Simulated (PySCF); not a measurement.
Gas-phase reaction: 2 CH₃CF₃ + C₂F₄ + 4 CH → 5 CH₂CF₂

Method: PySCF energies (xtb for GFN2) plus ideal-gas RRHO corrections (1 bar). † marks an energy on the PBE0/def2-TZVP geometry and frequencies; other levels use their own. Open shells (unrestricted): CH (multiplicity 2); the rest are closed-shell singlets. GFN2 has no spin-polarisation term. Spin-orbit splitting is ignored; it lowers the true energy and changes the entropy of CH. B3LYP is the form with VWN-RPA correlation. Warning, spin contamination: CH (B3LYP/def2-TZVP†, r2SCAN/def2-TZVP†, ωB97X-V/def2-TZVP†).

B3LYP/def2-TZVP† gives ΔH°(298 K) = -1965 kJ.

Question: What do GFN2-xTB, ωB97X-V/def2-TZVP†, r2SCAN/def2-TZVP† give?

Answer: GFN2-xTB: -2384 kJ; ωB97X-V/def2-TZVP†: -1945 kJ; r2SCAN/def2-TZVP†: -2002 kJ. For scale, ΔH°(298 K) is -1965 kJ at this level, -1967 kJ at ωB97M-V/def2-TZVP†, and runs from -2384 to -1945 kJ over the 14 levels computed.
